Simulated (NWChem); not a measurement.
Species: C$_{2}$H$_{2}$N$_{3}$, doublet; SMILES C1N=C[N]N=1

All runs: NWChem. Pople sets run with spherical d functions. Spin-unrestricted. In the optimisation the excess spin sits in a" (Cs, its own frame). Coordinates come from a PBE0/def2-SVP, spin-unrestricted optimisation. No stability test was run on the SCF state.

Question: Taking PBE0/def2-TZVPD as the yardstick, which of these has the fewest basis functions while keeping “highest occupied level (eV)” within 0.2 eV of it: PBE0/6-31G*; PBE0/6-311G**; PBE0/3-21G; PBE0/6-31+G*; PBE0/6-311++G**?

Answer: PBE0/6-31+G*.
```tsv
level	basis functions	highest occupied level (eV)	relative time (rough)
PBE0/3-21G	49	-7.64	1
PBE0/6-31G*	74	-7.86	3
PBE0/6-31+G*	94	-8.17	6
PBE0/6-311G**	102	-7.98	6
PBE0/6-311++G**	124	-8.18	10
PBE0/def2-TZVPD	203	-8.12	30
```

The yardstick is one finite set, not the basis-set limit.
